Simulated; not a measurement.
Whose spectrum is this?

Method: PBE, independent particles, without spin-orbit coupling, line width 0.1 eV (Gaussian); metals get a typed carrier damping. The response is along the first axis of the cell.

(E (eV), absorbance (%)): (0.00, 0.00), (0.50, 0.00), (1.00, 0.00), (1.50, 0.00), (2.00, 0.57), (2.50, 19.23), (3.00, 8.15), (3.50, 3.72), (4.00, 3.08), (4.50, 5.99), (5.00, 5.48), (5.50, 15.80), (6.00, 15.00), (6.50, 14.29), (7.00, 14.99), (7.50, 10.20), (8.00, 10.91), (8.50, 8.42), (9.00, 10.04), (9.50, 9.08), (10.00, 10.51)

All candidates were run at this level. Which one is shown?
A. GaS sheet (P-6m2)
B. TePtS sheet (P3m1)
C. HfS2 sheet (P-3m1)

C. HfS2 sheet (P-3m1): least direct gap 2.07 eV, static polarisability 4.49 Å, strongest peak along the first axis at 2.57 eV. The others: TePtS sheet (P3m1), least direct gap 1.26 eV, static polarisability 9.84 Å, strongest peak along the first axis at 5.85 eV; GaS sheet (P-6m2), least direct gap 2.47 eV, static polarisability 4.00 Å, strongest peak along the first axis at 4.81 eV.

Cells made by substitution are models, which may or may not match a known phase.

Measured cost of this study's runs, whether or not they are used above (PBE, cutoff 420 eV), on shared hosts:

| run | formula | atoms | k-mesh | dense mesh | hardware | wall time |
| --- | --- | --- | --- | --- | --- | --- |
| cell relaxation | HfS2 | 3 | 9×9×1 | – | 4 threads of Arm Neoverse V2 | 10 s |
| SCF and bands | HfS2 | 3 | 8×8×1 | – | 4 threads of Arm Neoverse V2 | 2.5 s |
| SCF and optical response | HfS2 | 3 | 8×8×1 | 15×15×1 | 4 threads of Arm Neoverse V2 | 17 s |
| cell relaxation | TePtS | 3 | 8×8×1 | – | 4 threads of AMD EPYC 9R45 (Zen 5) | 7.9 s |
| SCF and bands | TePtS | 3 | 8×8×1 | – | 4 threads of AMD EPYC 9R45 (Zen 5) | 4.2 s |
| SCF and optical response | TePtS | 3 | 8×8×1 | 15×15×1 | 4 threads of AMD EPYC 9R45 (Zen 5) | 21 s |
| cell relaxation | GaS | 4 | 15×15×1 | – | 4 threads of Arm Neoverse V2 | 25 s |
| SCF and bands | GaS | 4 | 14×14×1 | – | 4 threads of Arm Neoverse V2 | 6.5 s |
| SCF and optical response | GaS | 4 | 14×14×1 | 27×27×1 | 4 threads of Arm Neoverse V2 | 44 s |
